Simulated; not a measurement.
**GaN (honeycomb monolayer): the gap under strain at three levels**

Aim: how the gap of GaN (honeycomb monolayer) follows strain, by a semilocal functional, a hybrid and G0W0.

Calculated with an electronic-structure code; a semilocal functional, HSE06 and G0W0, plane waves, PAW.

### Step 1. The structure

The cell holds 2 atoms: 1 Ga and 1 N. Its edges and angles: a = 3.212 Å, b = 3.212 Å, c = 23.200 Å, α = 90.0°, β = 90.0°, γ = 120.0°. Vacuum lies along c.

The cell is a database's relaxed one; the positions were relaxed with PBE. The runs that relaxed it are not among those shown. The Coulomb interaction is cut off across the vacuum.

### Step 2. Unstrained: PBE

This step: DFT, PBE, plane waves, PAW; PAW set soft_1.

input.yaml

```yaml
crystal:
  lattice:
    - [3.2121603633, 0.0, 0.0]
    - [-1.6060801816, 2.7818124756, 0.0]
    - [0.0, 0.0, 23.2]
  atoms:
    - { symbol: Ga, position: [0.3333333333, 0.6666666667, 0.5] }
    - { symbol: "N", position: [0.6666666667, 0.3333333333, 0.5] }
  periodic: [true, true, false]
kpoints:
  mp_grid: { grid: [9, 9, 1] }
  band_path:
    path: [[0.0, 0.0, 0.0], [0.5, 0.0, 0.0], [0.3333333333, 0.3333333333, 0.0]]
    npoints: 1
hamiltonian:
  xc: pbe
  pseudopotentials: { kind: paw, paw: { folder: soft_1 } }
scf:
  occupations: { method: fermi_dirac, width: 0.02 }
  n_extra_bands: 4
output:
  eigenvalues: true
  write_density: true
  write_potential: true
  elf: true
  volumetric_format: npy
```

Launch:

```console
$ dft run input.yaml --threads 4 --pin off --max-ram 17510MiB --backend cpu --events-out ev --progress --plain --runs-dir out
```

Numbers of over 12 decimals in the logs are rounded to 6 here.

The program printed:

```text
scf.n_extra_bands = 4 over 9 filled bands (N_el = 18.0): the run solves 13 bands
Engine: dft, aarch64-unknown-linux-gnu
Pseudopotentials: kind: paw
Pseudopotential: Ga, paw, valence charge 13, recommended cutoff 420 eV (normal), soft_1/Ga.paw
Pseudopotential: N, paw, valence charge 5, recommended cutoff 420 eV (normal), soft_1/N.paw
Functional definition: PBE
  parameter kappa = 0.804
  parameter beta = 0.066725
  exchange = pbe_x(kappa = kappa, mu = beta*pi^2/3)
  correlation = pbe_c(beta = beta)
Crystal: 2 atoms, lattice volume = 207.307 Å³
Basis set: ecut = 420 eV, 4085 PW (Γ)
Bands: 13, of which v1, the nominal top of the filled ones, is band 9 counted from 1 (8 counted from 0)
Symmetry: 12 space group operations
Space group: P-6m2 (ITA 187), of the structure as read, at distance tolerance 5.9e-5 Å
k-points: 12 of 81 (time reversal used)
Non-local potential: Ga, projectors of the file, l = 0: 2, l = 1: 2, l = 2: 3, l = 3: 1
Non-local potential: N, projectors of the file, l = 0: 2, l = 1: 2, l = 2: 1
PAW form: soft (Blöchl's): semilocal exchange-correlation on the pseudo side does not see the compensation charge
PAW one-centre angular grid: Ga, 590 points (default); XC on 64 Gauss nodes
PAW one-centre angular grid: N, 110 points (default); XC on 64 Gauss nodes
Initial density: superposition of atomic densities (neutral atoms: chi_scale 0, normalization atom)
Initial wavefunctions: pseudopotential atomic-orbital guess
Functional: x = pbe(κ = 0.804, μ = 0.219515), c = pbe(β = 0.066725)
SCF iter   1: F=—  HF=-4170.024963 eV  |F-HF|=—  |Δ(HF+E_count)|=         —  Δρ=6.16e-2  dr2=1.02e1  ethr=3.10e-3  ⟨swp⟩=8.2  Hψ=1277  notcnv=0
preconditioner: auto → none  [insulator: Δε(μ)=4.308 eV  Ē_g=16.933 eV  σ=0.020 eV  W_gap=1.00  n_scr=12 (ndim 8)  ℏωp=10.9 eV  f_vac=0.785  D(μ)=0.00/eV (n_scr^D=0)  ε∞_Penn≈1.4]
SCF iter   2: F=—  HF=-4168.244982 eV  |F-HF|=—  |Δ(HF+E_count)|=    1.78e0  Δρ=4.73e-2  dr2=4.06e0  ethr=3.10e-3  ⟨swp⟩=4.2  Hψ=526  notcnv=0
SCF iter   3: F=—  HF=-4167.226263 eV  |F-HF|=—  |Δ(HF+E_count)|=    1.02e0  Δρ=9.70e-3  dr2=1.16e-1  ethr=3.10e-3  ⟨swp⟩=3.0  Hψ=453  notcnv=0
SCF iter   4: F=—  HF=-4167.228429 eV  |F-HF|=—  |Δ(HF+E_count)|=   2.17e-3  Δρ=3.89e-3  dr2=2.80e-2  ethr=6.45e-4  ⟨swp⟩=4.6  Hψ=401  notcnv=0
SCF iter   5: F=—  HF=-4167.213430 eV  |F-HF|=—  |Δ(HF+E_count)|=   1.50e-2  Δρ=1.35e-3  dr2=5.21e-3  ethr=1.56e-4  ⟨swp⟩=3.2  Hψ=382  notcnv=0
SCF iter   6: F=—  HF=-4167.212065 eV  |F-HF|=—  |Δ(HF+E_count)|=   1.36e-3  Δρ=6.80e-4  dr2=1.11e-3  ethr=2.90e-5  ⟨swp⟩=3.1  Hψ=250  notcnv=0
SCF iter   7: F=—  HF=-4167.211776 eV  |F-HF|=—  |Δ(HF+E_count)|=   2.89e-4  Δρ=1.45e-4  dr2=4.73e-5  ethr=6.18e-6  ⟨swp⟩=3.4  Hψ=344  notcnv=0
SCF iter   8: F=—  HF=-4167.211753 eV  |F-HF|=—  |Δ(HF+E_count)|=   2.30e-5  Δρ=2.22e-5  dr2=6.63e-7  ethr=2.63e-7  ⟨swp⟩=3.2  Hψ=308  notcnv=0
SCF iter   9: F=-4167.211753 eV  HF=-4167.211753 eV  |F-HF|=2.24e-8  |Δ(HF+E_count)|=   2.64e-7  Δρ=3.68e-6  dr2=2.18e-8  ethr=5.56e-10  ⟨swp⟩=6.7  Hψ=900  notcnv=0
SCF 1 converged in 9 iterations: F = -4167.211753 eV  dr2 = 2.18e-8
[...]
NSCF: frozen V_eff on 3 k-points
WARN: The output density's exchange-correlation potential varies sharply where the density is thin. Do not read a vacuum level from v_tot or v_xc, or from such a field of the output density. On a cell that repeats whose density bears no net charge and no dipole along the vacuum's axis use v_es (v_loc + v_h of the components); under efield.dipole_correction with no amplitude use v_es + v_field, which holds any externa [...]
SCF converged after 9 iterations
Free energy (F): -4167.211753 eV
Harris-Foulkes:  -4167.211753 eV  (|F-HF|=2.24e-8)
Internal energy: -4167.211753 eV  (E = F + TS)
E sigma→0 (E₀):  -4167.211753 eV
Fermi energy:    -4.209272 eV
--- Per-component energies (eV) ---
  E_band       = -269.323619
  E_kinetic    = 238.259645
  E_local      = -18785.982378  (includes V_loc(G=0)·N_el)
  E_nonlocal   = -55.985625
  E_hartree    = 9447.844254
  E_xc         = -121.207859
  E_vxc        = -129.228048  (∫ρ·V_xc dr)
  E_paw        = -2122.312066  (= ΣΔE_a)
  E_vpaw       = -432.076716  (= ΣTr[D̂ρ^β])
  E_aug_tail   = 0.000676  (compensation charges beyond the density's cutoff)
  E_ewald      = 7232.171601
  E_smearing   = -0.000000  (= −TS)
  E_closure    = 0.000000  (closes the sum)
  Σ components = -4167.211753   (vs F -4167.211753, Δ=0.00e0)
--- Band table (eV; the first three rows and the last of 12) ---
  k-point 0: bands = [... 5 lower, -17.7567, -7.8615, -5.5925, -5.5925, -3.1384, -0.5240 (-0.5276°), -0.1405, 0.6262]
  k-point 1: bands = [... 5 lower, -17.6894, -7.6683, -6.5987, -5.8366, -2.4212, -0.3594 (-0.3619°), 0.1635, 0.8193]
  k-point 2: bands = [... 5 lower, -17.4702, -8.3582, -7.1261, -6.4018, -1.3745, -0.0070 (-0.0074°), 0.9338, 1.3601]
  k-point 11: bands = [... 5 lower, -16.2240, -10.8422, -9.5341, -5.2940, -0.2255, 2.0871, 3.5796, 4.0464]
  ° read free of the cell's end (the report's vacuum.weakly_bound_levels)
```

Run time: 1.9 s. Hardware: 4 threads of Arm Neoverse V1, shared host; peak memory 0.41 GiB; 6.6 s of CPU time.

This step gave:

| Item | Value |
| --- | --- |
| gap | 2.156 eV |
| valence top at | K |
| conduction bottom at | Γ |
| least direct gap | 2.454 eV |
| cell height | 23.2 Å |
| thickness between outer atoms | 0 Å |
| ionisation potential (top face) | 5.294 eV |
| electron affinity (top face) | 3.138 eV |

The gap is indirect, with the least direct gap 0.30 eV higher.

### Step 3. Unstrained: G0W0

Now the one-shot GW correction: screening in the RPA, then the self-energy of the levels asked for. This step takes PAW set soft_1 files.

This step: G0W0 on PBE, plane waves, PAW; PAW set soft_1.

input.yaml, the sections that differ from step 2:

```yaml
kpoints:
  mp_grid: { grid: [6, 6, 1] }
scf:
  occupations: { method: fixed }
gw:
  n_empty_bands: 218
  ecut_chi: 60.0
  qp_bands: [v2, c2]
  qp_kpoints: band_edges
  screening: { model: contour_deformation }
# crystal, hamiltonian: as in step 2
# output: removed
```

The program printed:

```text
[...]
Crystal: 2 atoms, lattice volume = 207.307 Å³
Basis set: ecut = 420 eV, 4085 PW (Γ)
Bands: 13, of which v1, the nominal top of the filled ones, is band 9 counted from 1 (8 counted from 0)
Symmetry: 12 space group operations
[...]
k-points: 7 of 36 (time reversal used)
[...]
SCF iter   1: F=—  HF=-4170.025231 eV  |F-HF|=—  |Δ(HF+E_count)|=         —  Δρ=6.16e-2  dr2=1.02e1  ethr=3.10e-3  ⟨swp⟩=6.1  Hψ=541  notcnv=0  defer=14
[...]
SCF iter   9: F=-4167.207892 eV  HF=-4167.207892 eV  |F-HF|=3.97e-9  |Δ(HF+E_count)|=   2.49e-7  Δρ=1.76e-6  dr2=4.47e-9  ethr=5.56e-10  ⟨swp⟩=10.3  Hψ=581  notcnv=0
SCF 1 converged in 9 iterations: F = -4167.207892 eV  dr2 = 4.47e-9
[...]
NSCF: frozen V_eff on 7 k-points
G₀W₀ screening: q 1/7
[... further progress lines ...]
SCF converged after 9 iterations
Free energy (F): -4167.207892 eV
[...]
Internal energy: -4167.207892 eV  (E = F + TS)
E sigma→0 (E₀):  -4167.207892 eV
Fermi energy:    -5.288809 eV
[...]
--- Band table (eV; the first three rows and the last of 7) ---
  k-point 0: bands = [... 5 lower, -17.7539, -7.8577, -5.5860, -5.5860, -3.1350, -0.5225 (-0.5261°), -0.1395, 0.6270]
  k-point 1: bands = [... 5 lower, -17.5980, -7.4496, -7.4313, -6.0923, -1.8854, -0.1809 (-0.1822°), 0.5099, 1.0515]
  k-point 2: bands = [... 5 lower, -17.0711, -10.0529, -6.9709, -6.3669, -0.4998, -0.0092, 1.8074, 2.2635]
  k-point 6: bands = [... 5 lower, -16.2193, -10.8377, -9.5286, -5.2888, -0.2238, 2.0916, 3.5815, 4.0502]
  ° read free of the cell's end (the report's vacuum.weakly_bound_levels)
--- G₀W₀: contour deformation, 6 samples at zero and on the imaginary axis and 3 off it, 36 q-points, 218 empty bands' worth ---
  eigenvalues of the whole cell's RPA ε∞ on this k-mesh (on a slab, of 1 + 4πα/V) = 1.1017, 1.8430, 1.8430; static W/v taken at q = 0 is 0.705383
  gw.qp_kpoints: band_edges: 7 of 7 stored k-points solved, in 1 pass; an edge of the gap read off the rows below is read off those points alone
  `?` marks the rows in doubt; gw_qp.tsv's column doubts and the gw_qp event give each row's grounds
    ik  band        ε_KS         Σx   Σc(E_QP)       V_xc       Z   E_QP_lin       E_QP  E_QP is
     0     8     -5.5860   -24.4277     3.0105   -20.6196  0.7517    -6.4019    -6.3835  root
     0     9     -5.5860   -24.4277     3.0105   -20.6196  0.7517    -6.4019    -6.3835  root
     0    10     -3.1350    -8.6511    -2.8107   -12.5193  0.8024    -2.0457    -2.0776  root
     0    11     -0.5225    -2.1958    -1.3741    -4.1241  0.8656     0.0357     0.0317  root
     1     8     -7.4313   -17.9625     3.4320   -13.4255  0.7164    -8.5931    -8.5363  root
     1     9     -6.0923   -23.7292     3.1018   -19.7998  0.7477    -6.9408    -6.9199  root
     1    10     -1.8854    -8.0642    -2.6628   -11.7716  0.7989    -0.8081    -0.8408  root
     1    11     -0.1809    -3.1506    -1.7170    -5.5892  0.8442     0.5490     0.5408  root
[...]
5    11      0.9107    -8.4946    -3.6520   -13.4483  0.7654     2.2819     2.2124  root
     6     8     -9.5286   -20.0910     3.8541   -15.2584  0.6991   -10.5551   -10.5071  root
     6     9     -5.2888   -21.0790     3.1640   -17.0921  0.7335    -6.1335    -6.1118  root
     6    10     -0.2238    -5.2340    -3.4547    -9.6547  0.7871     0.7720     0.7421  root
     6    11      2.0916    -9.4943    -4.3370   -15.3072  0.7381     3.7186     3.5675  root ?
```

The job ended after 38 s (4 threads; peak memory 1.4 GiB; 2.4 min of CPU time).

This step gave:

| Quantity | Value |
| --- | --- |
| bands summed | 227 |
| plane waves in the screening matrix | 209 |
| q-points in the mesh | 36 |
| G0W0 gap on the mesh | 4.034 eV |
| k of the valence top | 0.3333, 0.3333, 0 |
| k of the conduction bottom | 0, 0, 0 |
| starting gap on the mesh | 2.154 eV |
| Z at the valence top | 0.7335 |
| Z at the conduction bottom | 0.8024 |
| least direct G0W0 gap on the computed points | 4.306 eV |

The gap on the mesh goes from 2.15 eV to 4.03 eV, a correction of +1.88 eV. Between the two edge states, bare exchange in place of the xc potential would open the gap by 7.86 eV, and correlation takes back 5.97 eV.

### Step 4. Unstrained: excitons

Light makes an electron and a hole together. The Bethe-Salpeter equation adds their screened attraction and their exchange, in a window of bands around the gap. The screening is rebuilt for this mesh, statically, with 97 empty bands and 90 eV, which need not match the G0W0 run that gave the shift.

This step: Bethe-Salpeter equation with static RPA screening on PBE, plane waves, PAW; PAW set soft_1.

input.yaml, the sections that differ from step 3:

```yaml
kpoints:
  mp_grid: { grid: [9, 9, 1] }
gw:
  n_empty_bands: 97
  ecut_chi: 90
  qp_bands: [v1, c1]
  qp_kpoints: []
  bse:
    transition_bands: [v2, c2]
    qp_source: scissors
    spin: singlet
    broadening: 0.05
    e_max: 7
    de: 0.05
    n_excitons: 12
    scissors: 1.855
# crystal, hamiltonian, scf: as in step 3
```

The program printed:

```text
[...]
Crystal: 2 atoms, lattice volume = 207.307 Å³
Basis set: ecut = 420 eV, 4085 PW (Γ)
Bands: 13, of which v1, the nominal top of the filled ones, is band 9 counted from 1 (8 counted from 0)
Symmetry: 12 space group operations
[...]
k-points: 12 of 81 (time reversal used)
[...]
SCF iter   1: F=—  HF=-4170.025374 eV  |F-HF|=—  |Δ(HF+E_count)|=         —  Δρ=6.16e-2  dr2=1.02e1  ethr=3.10e-3  ⟨swp⟩=6.2  Hψ=919  notcnv=0  defer=24
[...]
SCF iter   9: F=-4167.211753 eV  HF=-4167.211753 eV  |F-HF|=1.01e-7  |Δ(HF+E_count)|=   2.12e-7  Δρ=8.63e-6  dr2=8.00e-8  ethr=5.56e-10  ⟨swp⟩=10.8  Hψ=1037  notcnv=0
SCF 1 converged in 9 iterations: F = -4167.211753 eV  dr2 = 8.00e-8
[...]
G₀W₀ screening: q 1/12
[... further progress lines ...]
BSE kernel: spin channel 1/1
BSE solve: spin channel 1/1
[...]
SCF converged after 9 iterations
Free energy (F): -4167.211753 eV
[...]
Internal energy: -4167.211753 eV  (E = F + TS)
E sigma→0 (E₀):  -4167.211753 eV
Fermi energy:    -5.294010 eV
[...]
--- Band table (eV; the first three rows and the last of 12) ---
  k-point 0: bands = [... 5 lower, -17.7572, -7.8615, -5.5925, -5.5925, -3.1384, -0.5239 (-0.5276°), -0.1404, 0.6263]
  k-point 1: bands = [... 5 lower, -17.6899, -7.6683, -6.5987, -5.8366, -2.4212, -0.3594 (-0.3619°), 0.1636, 0.8194]
  k-point 2: bands = [... 5 lower, -17.4707, -8.3583, -7.1261, -6.4018, -1.3745, -0.0070 (-0.0074°), 0.9339, 1.3602]
  k-point 11: bands = [... 5 lower, -16.2244, -10.8422, -9.5341, -5.2940, -0.2256, 2.0871, 3.5796, 4.0464]
  ° read free of the cell's end (the report's vacuum.weakly_bound_levels)
--- G₀W₀: static screening alone, 81 q-points, 97 empty bands' worth ---
[...]
bands read: the sum over 106 bands ends inside a degenerate multiplet in 1 slot, whose members it reads at an even weight; the widest, k=0: bands 106 to 107 (counted from 1) at 1/2 each
  no quasiparticle row is asked (gw.qp_kpoints: []): no self-energy is formed
--- BSE, the full Hamiltonian: transition bands 8..11 (1-based), QP source scissors Δ = 1.8550 eV, η = 0.0500 eV ---
  direct gap over the transition bands E_g = 4.3091 eV
  independent-particle ε₂ (isotropic): the first peak in photon energy that reaches 0.5 of the largest value on the photon grid stands at 4.3000 eV
  singlet: D = 324 transitions (at most N_k N_v N_c = 81·2·2), matrices of 0.14 MB by symmetry, their asymmetry as assembled 7.94e-13
    solver: dense (324 poles)
    ε₂ (isotropic): the first peak in photon energy that reaches 0.5 of the largest value on the photon grid stands at 3.0000 eV
    lowest excitons Ω (binding E_g − Ω): Ω1 = 2.9806 eV (1.3285 eV) Ω2 = 2.9806 eV (1.3285 eV) Ω3 = 3.9239 eV (0.3852 eV)
```

It took 26 s on 4 threads; peak memory 0.72 GiB; 98 s of CPU time.

This step gave:

```
lowest singlet exciton                                         : 2.981 eV
binding of the lowest state below the direct gap               : 1.329 eV
first strong exciton (over a fiftieth of the strongest listed) : 2.981 eV
direct gap of the transition levels                            : 4.309 eV
transitions in the window                                      : 324
```

The lowest singlet stands at 2.981 eV, 1.329 eV under the least direct gap on its mesh.

### Step 5. Unstrained: PBE+SOC

The many-body steps leave out spin-orbit coupling, so its effect is taken from a two-component run, with twice the bands.

This step: DFT, PBE with spin-orbit coupling, plane waves, PAW; PAW set soft_1.

input.yaml

```yaml
crystal:
  lattice:
    - [3.2121603633, 0.0, 0.0]
    - [-1.6060801816, 2.7818124756, 0.0]
    - [0.0, 0.0, 23.2]
  atoms:
    - { symbol: Ga, position: [0.3333333333, 0.6666666667, 0.5] }
    - { symbol: "N", position: [0.6666666667, 0.3333333333, 0.5] }
  periodic: [true, true, false]
kpoints:
  mp_grid: { grid: [9, 9, 1] }
  band_path:
    path: [[0.0, 0.0, 0.0], [0.5, 0.0, 0.0], [0.3333333333, 0.3333333333, 0.0]]
    npoints: 1
hamiltonian:
  xc: pbe
  pseudopotentials: { kind: paw_fr, paw: { folder: soft_1 } }
scf:
  occupations: { method: fermi_dirac, width: 0.02 }
  n_extra_bands: 8
magnetization:
  noncollinear: true
  spin_orbit: true
output:
  eigenvalues: true
```

The program printed:

```text
[...]
non-collinear run that drives no moment, with spin-orbit: no starting moment large enough to seed its density (crystal.atoms[].spin), no starting occupations that ask for one, no magnetisation constraint and no magnetic field, so the semilocal B_xc is pinned to zero
Crystal: 2 atoms, lattice volume = 207.307 Å³
Basis set: ecut = 420 eV, 4085 PW (Γ)
Bands: 26, of which v1, the nominal top of the filled ones, is band 18 counted from 1 (17 counted from 0)
Symmetry: 12 space group operations + 12 with time reversal
[...]
k-points: 12 of 81 (time reversal used)
Projection manifold: j_resolved (fully-relativistic pseudo-atomic orbitals)
[...]
SCF iter   1: F=—  HF=-4170.102933 eV  |F-HF|=—  |Δ(HF+E_count)|=         —  Δρ=6.15e-2  dr2=1.02e1  dr2_m=0.00e0 (ungated)  ethr=3.10e-3  |M|=0.00e0 ∫|m|=0.00e0 μB  |m|>n=0.0e0 m-floor=0.0e0 τ_xc=0.0e0  β_m=0.30  ⟨swp⟩=18.0  Hψ=2992  notcnv=0
[...]
Magnetization: |M| = 0.0000 μB,  M = (+0.0000, +0.0000, +0.0000) μB
Absolute magnetization: 0.0000 μB (∫|m|)
  site 0: m = (+0.0000, +0.0000, +0.0000) μB, |m| = 0.0000 μB  (R = 0.76 Å)
  site 1: m = (+0.0000, +0.0000, +0.0000) μB, |m| = 0.0000 μB  (R = 0.76 Å)
Free energy (F): -4167.292229 eV
[...]
Internal energy: -4167.292229 eV  (E = F + TS)
E sigma→0 (E₀):  -4167.292229 eV
Fermi energy:    -4.209043 eV
[...]
--- Band table (eV; the first three rows and the last of 12) ---
  k-point 0: bands = [... 14 lower, -5.5989, -5.5989, -5.5869, -5.5869, -3.1382, -3.1382, -0.5240 (-0.5277°), -0.5240 (-0.5277°), ... 4 higher]
  k-point 1: bands = [... 14 lower, -6.5989, -6.5989, -5.8368, -5.8368, -2.4212, -2.4212, -0.3595 (-0.3620°), -0.3595 (-0.3620°), ... 4 higher]
  k-point 2: bands = [... 14 lower, -7.1269, -7.1269, -6.4021, -6.4021, -1.3746, -1.3746, -0.0073 (-0.0077°), -0.0073 (-0.0077°), ... 4 higher]
  k-point 11: bands = [... 14 lower, -9.5665, -9.5039, -5.2975, -5.2906, -0.2281, -0.2270, 2.0830, 2.0914, ... 4 higher]
  ° read free of the cell's end (the report's vacuum.weakly_bound_levels)
[key lines of the parts left out:]
SCF converged after 8 iterations
```

The job ended after 8.3 s (4 threads; peak memory 0.81 GiB; 30 s of CPU time).

Numbers from this step:

```
gap                             : 2.152 eV
valence top at                  : K
conduction bottom at            : Γ
least direct gap                : 2.449 eV
cell height                     : 23.2 Å
thickness between outer atoms   : 0 Å
ionisation potential (top face) : 5.291 eV
electron affinity (top face)    : 3.138 eV
```

The gap is that of PBE.

### Step 6. Unstrained: HSE06

HSE06 mixes in a quarter of exact exchange at short range. Exchange couples all pairs of k points, which makes a full band path dear, so levels are read on the mesh and at chosen points.

This step: DFT, HSE06, plane waves, PAW; PAW set soft_1.

input.yaml, the sections that differ from step 5:

```yaml
kpoints:
  mp_grid: { grid: [6, 6, 1] }
  band_path:
    path: [[0.0, 0.0, 0.0], [0.5, 0.0, 0.0], [0.3333333333, 0.3333333333, 0.0]]
    npoints: 1
hamiltonian:
  xc: hse06
  pseudopotentials: { kind: paw, paw: { folder: soft_1 } }
scf:
  occupations: { method: fixed }
  n_extra_bands: 4
# crystal, output: as in step 5
# magnetization: removed
```

The program printed:

```text
[...]
davidson cushion auto → on  (no smearing: the cushion is to keep the highest requested band from converging to the state above it; pin scf.eigensolver.cushion to override)
Crystal: 2 atoms, lattice volume = 207.307 Å³
Basis set: ecut = 420 eV, 4085 PW (Γ)
Bands: 13, of which v1, the nominal top of the filled ones, is band 9 counted from 1 (8 counted from 0)
Symmetry: 12 space group operations
[...]
k-points: 7 of 36 (time reversal used)
[...]
--- Band table (eV; the first three rows and the last of 7) ---
  k-point 0: bands = [... 5 lower, -20.2396, -8.7274, -6.2505, -6.2505, -2.5929, -0.3351, 0.0307, 0.7279]
  k-point 1: bands = [... 5 lower, -20.0279, -8.2677, -8.1824, -6.7877, -1.4008, 0.0736, 0.6928, 1.1722]
  k-point 2: bands = [... 5 lower, -19.3674, -11.0065, -7.7216, -7.1292, 0.1090, 0.5029, 2.1011, 2.3750]
  k-point 6: bands = [... 5 lower, -18.4587, -11.7809, -10.4612, -6.0006, 0.4026, 3.0514, 3.9550, 4.6724]
  the weakly bound empty levels are not read free of the cell's end (exact_exchange)
[key lines of the parts left out:]
Free energy (F): -4167.591677 eV
Fermi energy:    -6.000580 eV
```

Elapsed: 28 s, on 4 threads; peak memory 2 GiB.

Numbers from this step:

```yaml
gap: 3.408 eV
valence_top_at: K
conduction_bottom_at: Γ
least_direct_gap: 3.658 eV
ionisation_potential_top_face: 6.001 eV
electron_affinity_top_face: 2.593 eV
```

The gap stands +1.25 eV against PBE.

(Part 1 of 4 ends here.)

[Paths, hosts, dates, memory and timing lines, banners, echoed tables and standing remarks are left out of the program output.]

[Logs are printed without paths, hosts, clocks, repeated set-up lines and the standing remarks that a program may print on its own settings, such as how far it seeks lower states.]

[Runs of the session that timed out or met a known fault of the program may be left out.]

[Cells called generated may have been cut or substituted from an entry of the Crystallography Open Database or the Materials Project.]

[Hosts, paths, dates, database ids (printed as entryN), source tags and the programs' standing remarks are cut or masked in the printed files.]
